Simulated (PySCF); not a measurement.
Gas-phase reaction: 2 AlCH₃ + 2 C₃H₇ (n-propyl) + 4 CCl → 2 AlHCl₂ + 3 C₄H₆ (butadiene)

Computed with PySCF and rigid-rotor harmonic-oscillator thermochemistry at 1 bar. † marks an energy on the PBE0/def2-TZVP geometry and frequencies; other levels use their own. MP2 and CCSD(T) freeze the core. 6-31G* has spherical d functions here. Open shells (unrestricted): C₃H₇ (n-propyl) (multiplicity 2), CCl (multiplicity 2, electronic degeneracy 4); the rest are closed-shell singlets. Spin-orbit splitting is ignored; it lowers the true energy and changes the entropy of CCl. B3LYP is the form with VWN-RPA correlation. No R ln 2 is added for the mirror-image form of C₃H₇ (n-propyl). AlCH₃, AlHCl₂: computed as isolated molecules; such fragments, hydroxides, amides, oligomers or adducts are transient or little studied in the gas. MP2 isn't extrapolated to the basis-set limit; its ΔH°(298 K) is -2811.9 kJ in def2-SVP and -2794.9 kJ in def2-TZVPP. CCSD(T) isn't extrapolated to the basis-set limit. The harmonic model lacks anharmonicity and excited electronic states, which grow with temperature; levels with a mode under 35 cm⁻¹ are left out. Internal rotation in C₃H₇ (n-propyl), C₄H₆ (butadiene) is treated as a harmonic vibration of one conformer, which makes the entropy rough.

ΔH° and ΔS° at 298 K: B3LYP/6-31G* -2600 kJ, -547 J/K; CCSD(T)/def2-SVP† -2657 kJ, -549 J/K; HF/6-31G* -2287 kJ, -545 J/K; MP2/def2-SVP† -2812 kJ, -549 J/K; MP2/def2-TZVPP† -2795 kJ, -549 J/K.

Task: With the heat capacities included, give log10 K (1 bar) at 600, 1000, 1400, 1600, 2000 K from B3LYP/6-31G*, CCSD(T)/def2-SVP†, HF/6-31G*, MP2/def2-SVP†, MP2/def2-TZVPP†.

Result: 
| T (K) | B3LYP/6-31G* | CCSD(T)/def2-SVP† | HF/6-31G* | MP2/def2-SVP† | MP2/def2-TZVPP† |
|---|---|---|---|---|---|
| 600 | 197.6 | 202.4 | 170.4 | 215.9 | 214.5 |
| 1000 | 107.1 | 109.9 | 90.7 | 118.0 | 117.1 |
| 1400 | 68.4 | 70.3 | 56.6 | 76.1 | 75.5 |
| 1600 | 56.3 | 58.0 | 46.0 | 63.1 | 62.5 |
| 2000 | 39.5 | 40.8 | 31.2 | 44.9 | 44.4 |
